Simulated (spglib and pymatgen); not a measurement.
Space group P2₁/c (No. 14); a = 5.395 Å, b = 6.039 Å, c = 5.952 Å, α = 90.00°, β = 104.64°, γ = 90.00°

```csv
atom,site,symmetry,x,y,z
Ca,4e,1,0.3143,0.0702,0.1876
H,4e,1,0.1315,0.5026,0.2001
H,4e,1,0.7786,0.2784,0.0799
O,4e,1,0.0737,0.3783,0.2768
O,4e,1,0.5953,0.2614,0.0060
```

Task: Decompose the zone-centre vibrations into irreducible representations and say which are IR or Raman active.

Result: Point group 2/m, 20 atoms in the primitive cell, 60 modes. Γ = 15Ag + 15Bg + 15Au + 15Bu. Acoustic: Au + 2Bu. IR active: 14Au + 13Bu. Raman active: 15Ag + 15Bg. Silent: none. (Labels as in phonopy's character tables, standard setting.)

The structure is the DFT-relaxed one (GGA, GGA+U or r2SCAN) of Materials Project entry mp-643392. By spglib and pymatgen, symprec 0.01 Å.
